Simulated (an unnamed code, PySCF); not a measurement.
Potential energy curve for NH, triplet.

- UCCSD(T) = CCSD(T) on UHF/cc-pVTZ, frozen core (unnamed code)
- UKS-B3LYP = unrestricted B3LYP/cc-pVTZ (PySCF)
- MRCISD+Q = FIC MRCISD+Q on CASSCF(6,5)/cc-pVTZ, frozen core (unnamed code)

Energies relative to the lowest point of each curve near equilibrium, in kcal/mol:

| R / Å | UCCSD(T) | UKS-B3LYP |
|---|---|---|
| 0.89 | 13.4 | 13.6 |
| 0.93 | 6.5 | 6.7 |
| 0.99 | 1.2 | 1.2 |
| 1.08 | 0.6 | 0.6 |
| 1.15 | 4.1 | 4.0 |
| 1.28 | 15.1 | 15.0 |
| 1.41 | 28.1 | 28.5 |
| 1.56 | 42.6 | 44.1 |
| 1.74 | 57.1 | 59.9 |
| 2.11 | 73.7 | 77.5 |
| 2.25 | 76.1 | 80.6 |
| 2.81 | 78.8 | 85.6 |

Q: Estimate the MRCISD+Q values at these points.

A: 0.89: 13.3; 0.93: 6.5; 0.99: 1.1; 1.08: 0.7; 1.15: 4.1; 1.28: 15.0; 1.41: 27.9; 1.56: 42.0; 1.74: 55.8; 2.11: 71.6; 2.25: 74.3; 2.81: 78.0 (kcal/mol).

The unrestricted determinant behind UCCSD(T) is spin-contaminated at 1.41 to 4.17 Å (<S²> up to 3.0, against 2.00 for a pure triplet). The unrestricted determinant behind UKS-B3LYP is spin-contaminated at 1.74 to 4.17 Å (<S²> up to 3.0, against 2.00 for a pure triplet).
